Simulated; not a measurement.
## 1T-HgClI monolayer in a perpendicular field

Wanted: the out-of-plane response of the 1T-HgClI monolayer. A positive field points along +c.

Method: plane-wave DFT, PBE-D3(BJ), built-in PAW.

### Step 1. The structure

The cell holds 3 atoms: 1 I, 1 Hg and 1 Cl. Its edges and angles: a = 3.451 Å, b = 3.451 Å, c = 36.806 Å, α = 90.0°, β = 90.0°, γ = 120.0°. Vacuum lies along c.

### Step 2. Relaxation

The starting cell is a guess, so the in-plane lattice and the atoms are relaxed first, with the slab cut off from its images along the normal.

input.yaml

```yaml
crystal:
  lattice:
    - [3.450814, 0.0, 0.0]
    - [-1.725407, 2.9884925877, 0.0]
    - [0.0, 0.0, 36.8056101201]
  atoms:
    - { symbol: I, position: [0.6666666667, 0.3333333333, 0.4605276192] }
    - { symbol: Hg, position: [0.0, 0.0, 0.5085768318] }
    - { symbol: Cl, position: [0.3333333333, 0.6666666667, 0.5394723808] }
  periodic: [true, true, false]
kpoints:
  mp_grid: { grid: [12, 12, 1] }
hamiltonian:
  xc: pbe
  dispersion: d3bj
scf:
  occupations: { method: fermi_dirac, width: 0.05 }
  convergence: { dr2_threshold: 1.0e-09 }
relax:
  f_tol: 0.004
  max_steps: 90
  cell: {}
output:
  write_potential: true
  write_density: true
  volumetric_format: npy
```

The run is started by

```console
$ dft run input.yaml --threads 2 --pin off --max-ram 3072MiB --backend cpu --events-out ev --progress --plain --runs-dir out
```

Numbers of over 12 decimals in the logs are rounded to 6 here.

Log:

```text
Warning: relax.cell: scf.convergence.dr2_threshold = 1e-9 eV is looser than the 1.80120926909e-10 eV advised for a relaxation that steers and ends on the stress (1e-10 eV for each atom of the cell: 3, times the square of relax.cell.stress_2d_tol = 0.05 N/m over 12.9 Å (the atoms' height at the walk's start and 5 Å past either face), 3.874e-2 GPa, over a crystal's default 0.05). What an SCF threshold leaves in a stress goes as its square root, and in the free energy as the threshold itself, and one threshold admits the most on a small cell: [figures from the program's tests cut] Set scf.convergence.dr2_threshold to 1.80120926909e-10 eV or tighter. [rest of the remark cut]
Engine: dft, aarch64-unknown-linux-gnu
Pseudopotentials: kind: paw
Pseudopotential: I, paw, valence charge 17, recommended cutoff 420 eV (normal), I.paw
Pseudopotential: Hg, paw, valence charge 20, recommended cutoff 420 eV (normal), Hg.paw
Pseudopotential: Cl, paw, valence charge 7, recommended cutoff 420 eV (normal), Cl.paw
Functional definition: PBE
  parameter kappa = 0.804
  parameter beta = 0.066725
  exchange = pbe_x(kappa = kappa, mu = beta*pi^2/3)
  correlation = pbe_c(beta = beta)
Crystal: 3 atoms, lattice volume = 379.566 Å³
Basis set: ecut = 420 eV, 7383 PW (Γ), exchange–correlation on 48×48×500 points (8 copies of the dense FFT grid, shifted against one another)
Bands: 27, of which v1, the nominal top of the filled ones, is band 22 counted from 1 (21 counted from 0)
Symmetry: 6 space group operations
Space group: P3m1 (ITA 156), of the structure as read, at distance tolerance 7.2e-5 Å
k-points: 19 of 144 (time reversal used)
Non-local potential: I, projectors of the file, l = 0: 2, l = 1: 2, l = 2: 2, l = 3: 2
Non-local potential: Hg, projectors of the file, l = 0: 3, l = 1: 2, l = 2: 2, l = 3: 1
Non-local potential: Cl, projectors of the file, l = 0: 2, l = 1: 2, l = 2: 2
PAW form: soft (Blöchl's): semilocal exchange-correlation on the pseudo side does not see the compensation charge
PAW one-centre angular grid: I, 590 points (default); XC on 64 Gauss nodes
PAW one-centre angular grid: Hg, 590 points (default); XC on 64 Gauss nodes
PAW one-centre angular grid: Cl, 110 points (default); XC on 64 Gauss nodes
Initial density: superposition of atomic densities (neutral atoms: chi_scale 0, normalization atom), corrected by the library's trained network
Initial wavefunctions: pseudopotential atomic-orbital guess
Functional: x = pbe(κ = 0.804, μ = 0.219515), c = pbe(β = 0.066725)
SCF iter   1: F=—  HF=-22403.678848 eV  |F-HF|=—  |Δ(HF+E_count)|=         —  Δρ=2.07e-3  dr2=6.76e-2  ethr=1.77e-3  ⟨swp⟩=19.9  Hψ=4980  notcnv=0
preconditioner: auto → Resta (q_TF=auto, 1.905 Å⁻¹)  ε∞=1.6  [insulator: Δε(μ)=0.810 eV  Ē_g=12.534 eV  σ=0.050 eV  W_gap=1.00  n_scr=22 (ndim 8)  ℏωp=9.7 eV  f_vac=0.815  D(μ)=0.00/eV (n_scr^D=0)  ε∞_Penn≈1.6  vacuum switching on, ρ_ref=1.1e-2 e/Å³]
SCF iter   2: F=—  HF=-22403.682141 eV  |F-HF|=—  |Δ(HF+E_count)|=   3.29e-3  Δρ=1.61e-3  dr2=9.79e-2  ethr=1.54e-4  ⟨swp⟩=5.9  Hψ=1609  notcnv=0  defer=8
SCF iter   3: F=—  HF=-22403.669398 eV  |F-HF|=—  |Δ(HF+E_count)|=   1.27e-2  Δρ=5.54e-4  dr2=3.05e-3  ethr=1.54e-4  ⟨swp⟩=5.2  Hψ=1215  notcnv=0  defer=9
SCF iter   4: F=—  HF=-22403.669455 eV  |F-HF|=—  |Δ(HF+E_count)|=   5.62e-5  Δρ=2.39e-4  dr2=2.61e-4  ethr=6.92e-6  ⟨swp⟩=3.4  Hψ=1223  notcnv=0  defer=8
SCF iter   5: F=—  HF=-22403.669510 eV  |F-HF|=—  |Δ(HF+E_count)|=   5.49e-5  Δρ=7.11e-5  dr2=1.65e-5  ethr=5.92e-7  ⟨swp⟩=3.4  Hψ=1133  notcnv=0  defer=8
SCF iter   6: F=—  HF=-22403.669535 eV  |F-HF|=—  |Δ(HF+E_count)|=   2.56e-5  Δρ=2.32e-5  dr2=3.83e-6  ethr=3.75e-8  ⟨swp⟩=3.4  Hψ=1235  notcnv=0  defer=8
SCF iter   7: F=—  HF=-22403.669388 eV  |F-HF|=—  |Δ(HF+E_count)|=   1.47e-4  Δρ=8.89e-6  dr2=2.18e-7  ethr=8.71e-9  ⟨swp⟩=2.9  Hψ=896  notcnv=0  defer=8
SCF iter   8: F=—  HF=-22403.669389 eV  |F-HF|=—  |Δ(HF+E_count)|=   2.88e-7  Δρ=1.66e-6  dr2=1.03e-8  ethr=4.97e-10  ⟨swp⟩=3.3  Hψ=1131  notcnv=0  defer=8
SCF iter   9: F=-22403.669389 eV  HF=-22403.669389 eV  |F-HF|=5.21e-9  |Δ(HF+E_count)|=   2.38e-8  Δρ=4.37e-7  dr2=5.28e-10  ethr=2.27e-12  ⟨swp⟩=11.3  Hψ=4719  notcnv=0
SCF 1 converged in 9 iterations: F = -22403.669389 eV  dr2 = 5.28e-10
  greatest PAW one-centre occupation: 1.000 electrons in one spin orbital (limit 2), on the Hg atom at site 1 (counted from 0), in its partial waves of l = 0
relax step   1: F+E_penalty+E_count = -22403.66938877 eV  Δ(F+E_penalty+E_count) = +0.000e0 eV  max|allowed force component| = 6.562e0 eV/Å  Δτ_max = 0.0000 Å  P = +34.195 N/m  Ω = 379.566 Å³  fix = [c, alpha, beta]  reactions: c +0.000 N/m  (9 SCF iters, accepted)
Crystal: 3 atoms, lattice volume = 391.572 Å³
Basis set: ecut = 420 eV, 7617 PW (Γ), exchange–correlation on 48×48×500 points (8 copies of the dense FFT grid, shifted against one another)
Initial density: handed on by an earlier stage of this run
Initial wavefunctions: those handed on with the density
iter 1 solved again at ethr=9.46e-5 eV; its pass at ethr=3.10e-3 eV (dr2=4.16e-2 eV) is discarded
SCF iter   1: F=—  HF=-22405.741140 eV  |F-HF|=—  |Δ(HF+E_count)|=         —  Δρ=3.50e-3  dr2=4.29e-2  ethr=9.46e-5  ⟨swp⟩=3.2  Hψ=4545  notcnv=0
preconditioner: auto → LDOS  [insulator: Δε(μ)=0.158 eV  Ē_g=11.892 eV  σ=0.050 eV  W_gap=0.66  n_scr=22 (ndim 8)  ℏωp=9.6 eV  f_vac=0.805  D(μ)=0.23/eV (n_scr^D=2)  ε∞_Penn≈1.6  β→1.0]
SCF iter   2: F=—  HF=-22405.746690 eV  |F-HF|=—  |Δ(HF+E_count)|=   5.55e-3  Δρ=2.26e-3  dr2=5.06e-2  ethr=9.46e-5  ⟨swp⟩=5.0  Hψ=1515  notcnv=0  defer=2
SCF iter   3: F=—  HF=-22405.732026 eV  |F-HF|=—  |Δ(HF+E_count)|=   1.47e-2  Δρ=5.57e-4  dr2=3.08e-3  ethr=9.46e-5  ⟨swp⟩=4.4  Hψ=1430  notcnv=0  defer=4
SCF iter   4: F=—  HF=-22405.731431 eV  |F-HF|=—  |Δ(HF+E_count)|=   5.95e-4  Δρ=2.11e-4  dr2=2.86e-4  ethr=7.00e-6  ⟨swp⟩=3.5  Hψ=1257  notcnv=0  defer=3
SCF iter   5: F=—  HF=-22405.731389 eV  |F-HF|=—  |Δ(HF+E_count)|=   4.22e-5  Δρ=5.15e-5  dr2=1.05e-5  ethr=6.50e-7  ⟨swp⟩=3.2  Hψ=1025  notcnv=0  defer=3
SCF iter   6: F=—  HF=-22405.731378 eV  |F-HF|=—  |Δ(HF+E_count)|=   1.09e-5  Δρ=1.99e-5  dr2=2.51e-6  ethr=2.38e-8  ⟨swp⟩=3.2  Hψ=1130  notcnv=0  defer=3
SCF iter   7: F=—  HF=-22405.731245 eV  |F-HF|=—  |Δ(HF+E_count)|=   1.33e-4  Δρ=6.43e-6  dr2=1.17e-7  ethr=5.71e-9  ⟨swp⟩=3.1  Hψ=970  notcnv=0  defer=3
SCF iter   8: F=—  HF=-22405.731245 eV  |F-HF|=—  |Δ(HF+E_count)|=   1.07e-7  Δρ=1.84e-6  dr2=1.48e-8  ethr=2.67e-10  ⟨swp⟩=3.2  Hψ=1180  notcnv=0  defer=3
[...]
relax step   9: F+E_penalty+E_count = -22407.57937170 eV  Δ(F+E_penalty+E_count) = -4.862e-2 eV  max|allowed force component| = 2.527e-3 eV/Å  Δτ_max = 0.0000 Å  P = +0.949 N/m  Ω = 518.264 Å³  fix = [c, alpha, beta]  reactions: c +0.000 N/m  stress off target by 9.49e-1 N/m on what of the cell is left free  SCF on the basis re-selected at this cell (its energy is not comparable with the rows above)  (12 SCF iters)
relax step  10: F+E_penalty+E_count = -22407.59622199 eV  Δ(F+E_penalty+E_count) = -1.685e-2 eV  max|allowed force component| = 9.286e-4 eV/Å  Δτ_max = 0.0307 Å  P = +0.390 N/m  Ω = 533.626 Å³  energy of the carried Pulay correction = -4.099e-4 eV  fix = [c, alpha, beta]  reactions: c +0.000 N/m  (9 SCF iters, accepted)
relax step  11: F+E_penalty+E_count = -22407.59987230 eV  Δ(F+E_penalty+E_count) = -3.650e-3 eV  max|allowed force component| = 2.717e-3 eV/Å  Δτ_max = 0.0227 Å  P = +0.031 N/m  Ω = 544.907 Å³  energy of the carried Pulay correction = -7.234e-4 eV  fix = [c, alpha, beta]  reactions: c +0.000 N/m  (9 SCF iters, accepted)
Basis set: ecut = 420 eV, 10515 PW (Γ), exchange–correlation on 60×60×500 points (8 copies of the dense FFT grid, shifted against one another)
iter 1 solved again at ethr=2.61e-6 eV; its pass at ethr=3.10e-3 eV (dr2=1.15e-3 eV) is discarded
SCF iter   1: F=—  HF=-22407.586572 eV  |F-HF|=—  |Δ(HF+E_count)|=         —  Δρ=2.39e-4  dr2=1.02e-5  ethr=2.61e-6  ⟨swp⟩=4.1  Hψ=5817  notcnv=0
eigensolver tolerance schedule: the retry pair's looser diagonalisation over-reported the residual by 111.96 of it (diagonalisation noise at 0.10 of the residual, at the tolerance the schedule requests for it); recorded, not acted on — ethr = c·dr2/N_el stays at c = 1.0e-1
preconditioner: auto → Resta (q_TF=auto, 1.794 Å⁻¹)  ε∞=1.6  [insulator: Δε(μ)=1.586 eV  Ē_g=10.732 eV  σ=0.050 eV  W_gap=1.00  n_scr=50 (ndim 8)  ℏωp=8.1 eV  f_vac=0.813  D(μ)=0.00/eV (n_scr^D=0)  ε∞_Penn≈1.6  vacuum switching on, ρ_ref=8.4e-3 e/Å³]
SCF iter   2: F=—  HF=-22407.595521 eV  |F-HF|=—  |Δ(HF+E_count)|=   8.95e-3  Δρ=1.19e-4  dr2=3.33e-6  ethr=2.31e-8  ⟨swp⟩=4.1  Hψ=1391  notcnv=0
SCF iter   3: F=—  HF=-22407.599238 eV  |F-HF|=—  |Δ(HF+E_count)|=   3.72e-3  Δρ=4.97e-5  dr2=3.27e-6  ethr=7.57e-9  ⟨swp⟩=3.5  Hψ=1012  notcnv=0
SCF iter   4: F=—  HF=-22407.600185 eV  |F-HF|=—  |Δ(HF+E_count)|=   9.47e-4  Δρ=2.00e-5  dr2=9.64e-7  ethr=7.43e-9  ⟨swp⟩=3.2  Hψ=794  notcnv=0
SCF iter   5: F=—  HF=-22407.600409 eV  |F-HF|=—  |Δ(HF+E_count)|=   2.24e-4  Δρ=7.71e-6  dr2=7.10e-8  ethr=2.19e-9  ⟨swp⟩=2.5  Hψ=711  notcnv=0
SCF iter   6: F=—  HF=-22407.600468 eV  |F-HF|=—  |Δ(HF+E_count)|=   5.95e-5  Δρ=1.98e-6  dr2=3.97e-9  ethr=1.61e-10  ⟨swp⟩=3.4  Hψ=941  notcnv=0
iter 7 met the thresholds in force, and the SCF goes on: an eigenvalue changes by 27.56 meV, over its tolerance of 1.03 meV (output.eigenvalues, Limitations)
SCF iter   7: F=-22407.600477 eV  HF=-22407.600476 eV  |F-HF|=6.25e-7  |Δ(HF+E_count)|=   8.13e-6  Δρ=3.76e-7  dr2=3.08e-10  ethr=2.27e-12  ⟨swp⟩=25.0  Hψ=4648  notcnv=0
iter 8 met the thresholds in force, and the SCF goes on: an eigenvalue changes by 6.47 meV, over its tolerance of 1.01 meV (output.eigenvalues, Limitations)
SCF iter   8: F=-22407.600477 eV  HF=-22407.600477 eV  |F-HF|=4.48e-8  |Δ(HF+E_count)|=   5.81e-7  Δρ=8.20e-8  dr2=2.18e-11  ethr=1.00e-12  ⟨swp⟩=10.5  Hψ=3385  notcnv=0
Mixer restart at iter 8: flushing history
SCF iter   9: F=-22407.600477 eV  HF=-22407.600477 eV  |F-HF|=1.71e-10  |Δ(HF+E_count)|=   4.47e-8  Δρ=3.67e-8  dr2=2.55e-11  ethr=1.00e-12  ⟨swp⟩=9.1  Hψ=2987  notcnv=0
SCF 12 converged in 9 iterations: F = -22407.600477 eV  dr2 = 2.55e-11
relax step  12: F+E_penalty+E_count = -22407.60047702 eV  Δ(F+E_penalty+E_count) = -6.047e-4 eV  max|allowed force component| = 2.752e-3 eV/Å  Δτ_max = 0.0000 Å  P = +0.025 N/m  Ω = 544.907 Å³  fix = [c, alpha, beta]  reactions: c +0.000 N/m  stress off target by 2.54e-2 N/m on what of the cell is left free  SCF on the basis re-selected at this cell (its energy is not comparable with the rows above)  (9 SCF iters)
basis re-selected at this cell: Δ(F+E_penalty+E_count) = -6.047e-4 eV, ΔP = -0.006 N/m vs the last step (what re-selecting the basis moved, of the pressure what is left beyond the Pulay correction that the steps carried, after the strain that the cell walked since its last selection, with what the two solves' SCF thresholds leave and, on support functions, any second-order correction that the steps lacked; it is no measure of the basis error at this ecutwfc). The dense FFT grid was sized anew with the basis: this SCF ran on 30×30×250 points, the steps before it on 27×27×250, so part of this shift can come from that change (see relax.cell in the input reference). [rest of the remark cut]
WARN: The output density's exchange-correlation potential varies sharply where the density is thin. Do not read a vacuum level from v_tot or v_xc, or from such a field of the output density. On a cell that repeats whose density bears no net charge and no dipole along the vacuum's axis use v_es (v_loc + v_h of the components); under efield.dipole_correction with no amplitude use v_es + v_field, which holds any externa [...]
SCF converged after 9 iterations
an eigenvalue changed by more than its tolerance at an iteration that met the thresholds in force, so the SCF went on 2 times, its first undamped step at iteration 8: the last check found none over its tolerance
Free energy (F): -22407.600477 eV
Harris-Foulkes:  -22407.600477 eV  (|F-HF|=1.71e-10)
Internal energy: -22407.600477 eV  (E = F + TS)
E sigma→0 (E₀):  -22407.600477 eV
Entropy (-TS):   -0.000000 eV (-0.000 meV/atom)
Fermi energy:    -5.533291 eV
--- Per-component energies (eV) ---
  E_band       = -1454.789255
  E_kinetic    = 950.655780
  E_local      = -96925.034833  (includes V_loc(G=0)·N_el)
  E_nonlocal   = 12.177101
  E_hartree    = 47935.136778
  E_xc         = -453.380632
  E_vxc        = -509.903701  (∫ρ·V_xc dr)
  E_paw        = -15419.508553  (= ΣΔE_a)
  E_vpaw       = -852.957768  (= ΣTr[D̂ρ^β])
  E_aug_tail   = 0.001038  (compensation charges beyond the density's cutoff)
  E_ewald      = 41492.984121
  E_disp       = -0.631277  (pairwise vdW)
  E_smearing   = -0.000000  (= −TS)
  E_closure    = -0.000000  (closes the sum)
  Σ components = -22407.600477   (vs F -22407.600477, Δ=0.00e0)
--- Forces (eV/Å), atoms counted from 1 ---
  atom   1  I      0.00000000    -0.00000000     0.00021554
  atom   2  Hg     0.00000000    -0.00000000    -0.00275202
  atom   3  Cl     0.00000000     0.00000000     0.00253717
  max |Σ_I F_I| component: 7.00e-7 eV/Å
--- 2D stress c σ (N/m, compression-positive) ---
        0.025370       0.000000      -0.000000
       -0.000000       0.025370      -0.000000
       -0.000000      -0.000000       0.000000
  P = ½ c Tr σ = 0.0254 N/m
--- Band table (eV; the first three rows and the last of 19) ---
  k-point 0: bands = [... 18 lower, -7.9277, -7.8688, -6.3270, -6.3270, -4.7371, -1.6696, -0.7374, -0.0630, ... 1 higher]
  k-point 1: bands = [... 18 lower, -7.9602, -7.8355, -6.6009, -6.3702, -4.5782, -1.4089, -0.7166, -0.0288, ... 1 higher]
  k-point 2: bands = [... 18 lower, -8.0568, -7.7709, -7.1529, -6.4741, -4.3113, -1.0879, -0.6159, 0.0707, ... 1 higher]
  k-point 18: bands = [... 18 lower, -8.9099, -8.8071, -7.5133, -7.0003, -4.2511, -0.2911, 0.3720, 1.0757, ... 1 higher]
  the weakly bound empty levels are not read free of the cell's end (no_gap_told)
--- Relaxed structure (10 steps of the walk, 10 accepted, 2 SCFs on fresh bases) ---
  F+E_penalty+E_count = -22407.60047702 eV   max|allowed force component| = 2.752e-3 eV/Å   (the final SCF, on the basis selected at the relaxed cell)
  cell:  # Å, volume = 544.9070 Å³
    - [4.134651, 0, 0]
    - [-2.067325, 3.580713, 0]
    - [0, 0, 36.8056101201]
  atoms:
    - { symbol: I, position: [0.666667, 0.333333, 0.457507] }
    - { symbol: Hg, position: [-1.6072463627691678e-18, 0, 0.506541] }
    - { symbol: Cl, position: [0.333333, 0.666667, 0.544529] }
```

It took 2.5 min on 2 threads of Arm Neoverse V1, shared host; peak memory 0.78 GiB.

The steps of the relaxation:

```
step  energy less that of the first step (eV)  largest force component (eV/Å)  volume (Å³)
   1                                   0.0000                          6.5623       379.57
   2                                  -2.0619                          3.6130       391.57
   3                                  -3.2827                          1.3378       430.45
   4                                  -3.7206                          0.4453       470.72
   5                                  -3.8581                          0.1126       512.36
   6                                  -3.8610                          0.0569       518.76
   7                                  -3.8611                          0.0434       518.38
   8                                  -3.8614                          0.0024       518.26
  9*                                  -3.9100                          0.0025       518.26
  10                                  -3.9268                          0.0009       533.63
  11                                  -3.9305                          0.0027       544.91
 12*                                  -3.9311                          0.0028       544.91
```

Relaxation steps marked * repeat the geometry before them on a plane-wave basis chosen anew for their cell, so energy and pressure can jump there.

The run keeps the 6 symmetry operations that it works with, so distortions that break them were not tested.

```
cell as run  before  after   change
      a (Å)   3.451  4.135  +19.8 %
      b (Å)   3.451  4.135  +19.8 %
```

The atoms that moved most (Å, along periodic axes as changes of fractional coordinates times the final cell, across vacuum about the mean position):

```
atom     dx     dy      dz  length
 Cl3  0.000  0.000   0.186   0.186
  I1  0.000  0.000  -0.111   0.111
 Hg2  0.000  0.000  -0.075   0.075
```

The relaxed structure:

```
I Hg Cl
1.0
     4.13465    0.00000    0.00000
    -2.06733    3.58071    0.00000
     0.00000    0.00000   36.80561
I Hg Cl
1 1 1
Direct
  0.66667 0.33333 0.45751
  0.00000 0.00000 0.50654
  0.33333 0.66667 0.54453
```

The lattice constant a goes from 3.451 to 4.135 Å.

[end of part 1 of 2]

[Logs are printed without paths, hosts, clocks, repeated set-up lines and the standing remarks that a program may print on its own settings, such as how far it seeks lower states.]

[Hosts, paths, dates, database ids (printed as entryN), source tags and the programs' standing remarks are cut or masked in the printed files.]

[Maps of the electrostatic potential energy from the program leave out the sawtooth potential of an applied field or a dipole correction, so their vacuum need not be flat; planar profiles and work functions include it.]
